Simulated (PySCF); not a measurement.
Gas-phase reaction: S6 + 3 NH → 3 SH + 3 SN

Energies from PySCF, thermal terms from the rigid-rotor harmonic-oscillator model, ideal gas at 1 bar. † marks an energy on the PBE0/def2-TZVP geometry and frequencies; other levels use their own. 6-31G* has spherical d functions here. Open shells (unrestricted): NH (multiplicity 3), SH (multiplicity 2, electronic degeneracy 4), SN (multiplicity 2, electronic degeneracy 4); the rest are closed-shell singlets. Spin-orbit splitting is ignored; it lowers the true energy and changes the entropy of SH, SN. B3LYP is the form with VWN-RPA correlation. The harmonic model lacks anharmonicity and excited electronic states, which grow with temperature; levels with a mode under 35 cm⁻¹ are left out.

ΔH° and ΔS° at 298 K: B3LYP/6-31G* 15 kJ, 361 J/K; B3LYP/def2-TZVP† 41 kJ, 367 J/K; M06-2X/def2-TZVP† 143 kJ, 367 J/K.

Q: With the heat capacities included, give log10 K (1 bar) at 600, 800, 1000, 1200, 2500 K from B3LYP/6-31G*, B3LYP/def2-TZVP†, M06-2X/def2-TZVP†.

A: 
```tsv
T (K)	B3LYP/6-31G*	B3LYP/def2-TZVP†	M06-2X/def2-TZVP†
600	17.3	15.3	6.5
800	17.4	16.0	9.3
1000	17.3	16.3	11.0
1200	17.3	16.5	12.1
2500	16.9	16.7	14.6
```
